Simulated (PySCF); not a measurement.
Gas-phase reaction: 3 B2O3 + B3O3H3 ⇌ 6 BO + 3 HBO2

Energies from PySCF, thermal terms from the rigid-rotor harmonic-oscillator model, ideal gas at 1 bar. 'Table' is the NASA 1993 thermochemical table (part measured, part estimated). After a fit of one offset per element over all species, the range-separated, M06-2X, PBE0/def2-QZVP and CCSD(T)/def2-TZVPP enthalpies, where run, lie to one side of the table for B3O3H3 (+31 kJ/mol), BO (+18 kJ/mol): a fault of the table's entry, another state or a shared error of the levels is possible; this was not checked at source. † marks an energy on the PBE0/def2-TZVP geometry and frequencies; other levels use their own. MP2 and CCSD(T) freeze the core. 6-31G* has spherical d functions here. Open shells (unrestricted): BO (multiplicity 2); the rest are closed-shell singlets. B3LYP is the form with VWN-RPA correlation. MP2 isn't extrapolated to the basis-set limit; its ΔH°(298 K) is 2075.6 kJ in def2-SVP and 2068.8 kJ in def2-TZVPP. CCSD(T) isn't extrapolated to the basis-set limit; its ΔH°(298 K) is 2049.3 kJ in def2-SVP and 2052.4 kJ in def2-TZVPP. The harmonic model lacks anharmonicity and excited electronic states, which grow with temperature; levels with a mode under 35 cm⁻¹ are left out. Soft modes under 120 cm⁻¹ make the harmonic entropy rough for B2O3. The table's entry may be an old estimate for B2O3, B3O3H3, BO, HBO2 (not checked at source).

```csv
level,"ΔH°(298 K), kJ",minus table,"ΔG°(1800 K), kJ"
table,2043.5,-,661.4
B3LYP/def2-TZVP†,2085.6,42.1,662.7
CCSD(T)/def2-SVP†,2049.3,5.8,626.4
CCSD(T)/def2-TZVPP†,2052.4,8.9,629.5
HF/6-31G*,1944.3,-99.2,504.1
HF/def2-TZVP†,1871.6,-171.9,448.7
MP2/def2-SVP†,2075.6,32.1,652.7
PBE/def2-TZVP†,2047.9,4.4,625.0
PBE0/def2-TZVP,2111.3,67.8,688.4
LDA/def2-TZVP†,2341.7,298.2,918.8
```
